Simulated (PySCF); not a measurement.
Gas-phase reaction: 2 Ge₂H₆ + GeHCl₃ + 2 HCl = 5 GeH₃Cl

Computed with PySCF and rigid-rotor harmonic-oscillator thermochemistry at 1 bar. † marks an energy on the PBE0/def2-TZVP geometry and frequencies; other levels use their own. MP2 and CCSD(T) freeze the core. 6-31G* has spherical d functions here. All species are closed-shell singlets. B3LYP is the form with VWN-RPA correlation. Ge: all electrons, no relativistic terms. MP2 isn't extrapolated to the basis-set limit; its ΔH°(298 K) is -69.0 kJ in def2-SVP and -68.4 kJ in def2-TZVPP. CCSD(T) isn't extrapolated to the basis-set limit; its ΔH°(298 K) is -65.8 kJ in def2-SVP and -64.0 kJ in def2-TZVPP. The harmonic model lacks anharmonicity and excited electronic states, which grow with temperature; levels with a mode under 35 cm⁻¹ are left out. Internal rotation in Ge₂H₆ is treated as a harmonic vibration of one conformer, which makes the entropy rough.

ΔH° and ΔS° at 298 K: B3LYP/6-31G* -100 kJ, 16 J/K; CCSD(T)/def2-SVP† -66 kJ, 17 J/K; MP2/def2-TZVPP† -68 kJ, 17 J/K.

With the heat capacities included, give log10 K (1 bar) at 800, 1400, 1600, 2000, 2500 K from B3LYP/6-31G*, CCSD(T)/def2-SVP†, MP2/def2-TZVPP†.


```
T (K)  B3LYP/6-31G*  CCSD(T)/def2-SVP†  MP2/def2-TZVPP†
-----  ------------  -----------------  ---------------
800             6.8                4.7              4.8
1400            3.7                2.4              2.5
1600            3.1                2.0              2.1
2000            2.3                1.5              1.6
2500            1.7                1.0              1.1
```
